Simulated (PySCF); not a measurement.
Gas-phase reaction: C2H4 + H2 = 2 CH3

Computed with PySCF (xtb for GFN2) and rigid-rotor harmonic-oscillator thermochemistry at 1 bar. Table values come from the NASA 1993 polynomials. † marks an energy on the PBE0/def2-TZVP geometry and frequencies; other levels use their own. 6-31G* has spherical d functions here. Open shells (unrestricted): CH3 (multiplicity 2); the rest are closed-shell singlets. GFN2 has no spin-polarisation term. B3LYP is the form with VWN-RPA correlation. The harmonic model lacks anharmonicity and excited electronic states, which grow with temperature; levels with a mode under 35 cm⁻¹ are left out.

ΔH° and ΔS° at 298 K: table 241 kJ, 38 J/K; B3LYP/6-31G* 224 kJ, 42 J/K; BLYP/def2-TZVP† 234 kJ, 40 J/K; GFN2-xTB 338 kJ, 39 J/K; HF/def2-TZVP† 109 kJ, 40 J/K; PBE0/def2-SVP† 215 kJ, 40 J/K.

Q: With the heat capacities included, give log10 K at 600, 1000, 1400, 2000, 2500 K for each.

A: 
| T (K) | table | B3LYP/6-31G* | BLYP/def2-TZVP† | GFN2-xTB | HF/def2-TZVP† | PBE0/def2-SVP† |
|---|---|---|---|---|---|---|
| 600 | -19.0 | -17.3 | -18.2 | -27.3 | -7.3 | -16.6 |
| 1000 | -10.6 | -9.5 | -10.1 | -15.6 | -3.6 | -9.1 |
| 1400 | -7.1 | -6.2 | -6.6 | -10.5 | -2.0 | -5.9 |
| 2000 | -4.4 | -3.7 | -4.1 | -6.8 | -0.8 | -3.6 |
| 2500 | -3.2 | -2.6 | -2.9 | -5.1 | -0.3 | -2.5 |
Ten kJ in ΔG° is worth 0.87 decades in K at 600 K and 0.21 at 2500 K. Holding ΔH° and ΔS° at their 298 K values would give -3.1 (table), -2.5 (B3LYP/6-31G*), -2.8 (BLYP/def2-TZVP†) at 2500 K.
